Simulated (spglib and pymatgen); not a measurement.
```cif
data_Ni12Si20Tb8
_chemical_formula_sum 'Tb8 Si20 Ni12'
_space_group_name_H-M_alt 'Ibam'
_space_group_IT_number 72
_space_group_name_Hall '-I 2 2c'
_cell_length_a 9.54006
_cell_length_b 11.07157
_cell_length_c 5.64537
_cell_angle_alpha 90.000
_cell_angle_beta 90.000
_cell_angle_gamma 90.000
loop_
_space_group_symop_operation_xyz
  'x, y, z'
  '-x, -y, -z'
  '-x, -y, z'
  'x, y, -z'
  'x, -y, -z+1/2'
  '-x, y, z+1/2'
  '-x, y, -z+1/2'
  'x, -y, z+1/2'
  'x+1/2, y+1/2, z+1/2'
  '-x+1/2, -y+1/2, -z+1/2'
  '-x+1/2, -y+1/2, z+1/2'
  'x+1/2, y+1/2, -z+1/2'
  'x+1/2, -y+1/2, -z'
  '-x+1/2, y+1/2, z'
  '-x+1/2, y+1/2, -z'
  'x+1/2, -y+1/2, z'
loop_
_atom_site_label
_atom_site_type_symbol
_atom_site_symmetry_multiplicity
_atom_site_Wyckoff_symbol
_atom_site_fract_x
_atom_site_fract_y
_atom_site_fract_z
_atom_site_occupancy
Tb1 Tb 8 j 0.23688 0.13078 0.00000 1
Si1 Si 4 a 0.00000 0.00000 0.25000 1
Si2 Si 8 g 0.00000 0.26445 0.25000 1
Si3 Si 8 j 0.15030 0.39205 0.00000 1
Ni1 Ni 8 j 0.11323 0.13336 0.50000 1
Ni2 Ni 4 b 0.00000 0.50000 0.25000 1
```

### Question
Decompose the zone-centre vibrations into irreducible representations and say which are IR or Raman active.

### Answer
Point group mmm, 20 atoms in the primitive cell, 60 modes. Γ = 7Ag + 10B1g + 6B2g + 7B3g + 4Au + 7B1u + 9B2u + 10B3u. Acoustic: B1u + B2u + B3u. IR active: 6B1u + 8B2u + 9B3u. Raman active: 7Ag + 10B1g + 6B2g + 7B3g. Silent: 4Au. (Labels as in phonopy's character tables, standard setting.)

Structure: Materials Project mp-15204, relaxed with DFT. Analysis: spglib and pymatgen, 0.01 Å.
